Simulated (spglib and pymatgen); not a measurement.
# CaGa2: one structure

```cif
data_Ca2Ga4
_chemical_formula_sum 'Ca2 Ga4'
_space_group_name_H-M_alt 'P63/mmc'
_space_group_IT_number 194
_space_group_name_Hall '-P 6c 2c'
_cell_length_a 4.44326
_cell_length_b 4.44326
_cell_length_c 7.38766
_cell_angle_alpha 90.000
_cell_angle_beta 90.000
_cell_angle_gamma 120.000
loop_
_atom_site_label
_atom_site_type_symbol
_atom_site_symmetry_multiplicity
_atom_site_Wyckoff_symbol
_atom_site_fract_x
_atom_site_fract_y
_atom_site_fract_z
_atom_site_occupancy
Ca1 Ca 2 b 0.00000 0.00000 0.25000 1
Ga1 Ga 4 f 0.33333 0.66667 0.04253 1
```

**Question.** Which lines does a powder of this crystal give with neutron radiation (λ = 1.5401 Å)?

**Answer.** Simulated powder pattern, neutron, λ = 1.5401 Å (kinematic, ideal powder, no thermal factors, coherent scattering alone; the 30 strongest lines at most, above 1 %, up to 2θ = 90°):

| 2θ (°) | d (Å) | I/Imax (%) | hkl |
|---|---|---|---|
| 23.09 | 3.848 | 5.2 | (1 0 -1 0) |
| 24.07 | 3.694 | 15 | (0002) |
| 26.08 | 3.413 | 14 | (1 0 -1 1) |
| 33.59 | 2.665 | 91 | (1 0 -1 2) |
| 40.56 | 2.222 | 100 | (1 1 -2 0) |
| 43.59 | 2.074 | 39 | (1 0 -1 3) |
| 47.19 | 1.924 | 1.4 | (2 0 -2 0) |
| 47.72 | 1.904 | 25 | (1 1 -2 2) |
| 48.86 | 1.862 | 4.3 | (2 0 -2 1) |
| 49.28 | 1.847 | 8.8 | (0004) |
| 53.65 | 1.706 | 40 | (2 0 -2 2) |
| 61.05 | 1.516 | 22 | (2 0 -2 3) |
| 63.94 | 1.454 | 1.7 | (2 1 -3 0) |
| 65.32 | 1.427 | 5.5 | (2 1 -3 1) |
| 65.67 | 1.420 | 34 | (1 1 -2 4) |
| 67.87 | 1.379 | 35 | (1 0 -1 5) |
| 69.36 | 1.353 | 55 | (2 1 -3 2) |
| 73.79 | 1.283 | 39 | (3 0 -3 0) |
| 75.89 | 1.252 | 33 | (2 1 -3 3) |
| 78.92 | 1.212 | 12 | (3 0 -3 2) |
| 82.09 | 1.173 | 3.7 | (1 0 -1 6) |
| 82.16 | 1.172 | 28 | (2 0 -2 5) |
| 87.77 | 1.111 | 33 | (2 2 -4 0) |

Structure: Materials Project mp-11284, relaxed with DFT. By spglib and pymatgen, symprec 0.01 Å.
